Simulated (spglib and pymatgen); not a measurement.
**Na₄CoO₃: a form to analyse**

Space group Cc (No. 9); a = 10.8837 Å, b = 5.6871 Å, c = 8.0998 Å, α = γ = 90.00°, β = 114.12°

```csv
atom,site,symmetry,x,y,z
Na,4a,1,0.0828,0.1583,0.5646
Na,4a,1,0.4881,0.1601,0.3859
Na,4a,1,0.2647,0.1687,0.9721
Na,4a,1,0.1870,0.2890,0.2878
Co,4a,1,0.3584,0.6517,0.1869
O,4a,1,0.1902,0.5068,0.0460
O,4a,1,0.3065,0.0502,0.7286
O,4a,1,0.0197,0.0092,0.2731
```

Q: List the strongest reflections for Co Kα radiation (λ = 1.79026 Å).

A: Simulated powder pattern, Co Kα, λ = 1.79026 Å (kinematic, ideal powder, no thermal factors, no anomalous dispersion; the 30 strongest lines at most, above 1 %, up to 2θ = 90°):

```json
[
 {"2θ (°)": "20.77", "d (Å)": "4.967", "I/Imax (%)": "25", "hkl": "(200)"},
 {"2θ (°)": "20.90", "d (Å)": "4.935", "I/Imax (%)": "25", "hkl": "(110)"},
 {"2θ (°)": "22.67", "d (Å)": "4.554", "I/Imax (%)": "43", "hkl": "(-1 1 1)"},
 {"2θ (°)": "27.24", "d (Å)": "3.801", "I/Imax (%)": "66", "hkl": "(-2 0 2)"},
 {"2θ (°)": "27.49", "d (Å)": "3.767", "I/Imax (%)": "23", "hkl": "(111)"},
 {"2θ (°)": "28.03", "d (Å)": "3.696", "I/Imax (%)": "22", "hkl": "(002)"},
 {"2θ (°)": "31.51", "d (Å)": "3.297", "I/Imax (%)": "35", "hkl": "(-1 1 2)"},
 {"2θ (°)": "34.06", "d (Å)": "3.057", "I/Imax (%)": "15", "hkl": "(-3 1 1)"},
 {"2θ (°)": "38.62", "d (Å)": "2.707", "I/Imax (%)": "12", "hkl": "(112)"},
 {"2θ (°)": "39.42", "d (Å)": "2.654", "I/Imax (%)": "10", "hkl": "(021)"},
 {"2θ (°)": "40.04", "d (Å)": "2.614", "I/Imax (%)": "41", "hkl": "(-4 0 2)"},
 {"2θ (°)": "42.00", "d (Å)": "2.498", "I/Imax (%)": "100", "hkl": "(-2 2 1)"},
 {"2θ (°)": "43.63", "d (Å)": "2.409", "I/Imax (%)": "99", "hkl": "(-1 1 3)"},
 {"2θ (°)": "43.82", "d (Å)": "2.399", "I/Imax (%)": "95", "hkl": "(311)"},
 {"2θ (°)": "55.43", "d (Å)": "1.925", "I/Imax (%)": "29", "hkl": "(-4 2 2)"},
 {"2θ (°)": "56.69", "d (Å)": "1.885", "I/Imax (%)": "31", "hkl": "(-3 1 4)"},
 {"2θ (°)": "57.01", "d (Å)": "1.876", "I/Imax (%)": "20", "hkl": "(510)"},
 {"2θ (°)": "60.52", "d (Å)": "1.776", "I/Imax (%)": "9.4", "hkl": "(-4 2 3)"},
 {"2θ (°)": "65.93", "d (Å)": "1.645", "I/Imax (%)": "12", "hkl": "(330)"},
 {"2θ (°)": "67.36", "d (Å)": "1.614", "I/Imax (%)": "43", "hkl": "(132)"},
 {"2θ (°)": "71.14", "d (Å)": "1.539", "I/Imax (%)": "17", "hkl": "(204)"},
 {"2θ (°)": "73.32", "d (Å)": "1.499", "I/Imax (%)": "7.6", "hkl": "(-7 1 2)"},
 {"2θ (°)": "74.08", "d (Å)": "1.486", "I/Imax (%)": "15", "hkl": "(-6 2 3)"},
 {"2θ (°)": "75.09", "d (Å)": "1.469", "I/Imax (%)": "13", "hkl": "(-5 1 5)"},
 {"2θ (°)": "75.51", "d (Å)": "1.462", "I/Imax (%)": "12", "hkl": "(-7 1 1)"},
 {"2θ (°)": "81.21", "d (Å)": "1.375", "I/Imax (%)": "9.1", "hkl": "(-3 3 4)"},
 {"2θ (°)": "81.45", "d (Å)": "1.372", "I/Imax (%)": "11", "hkl": "(-2 4 1)"},
 {"2θ (°)": "81.49", "d (Å)": "1.372", "I/Imax (%)": "12", "hkl": "(530)"},
 {"2θ (°)": "86.06", "d (Å)": "1.312", "I/Imax (%)": "11", "hkl": "(025)"},
 {"2θ (°)": "86.33", "d (Å)": "1.308", "I/Imax (%)": "10", "hkl": "(423)"}
]
```

Coordinates from mp-18762 of the Materials Project (computed, not measured). Worked out with spglib and pymatgen to 0.01 Å.
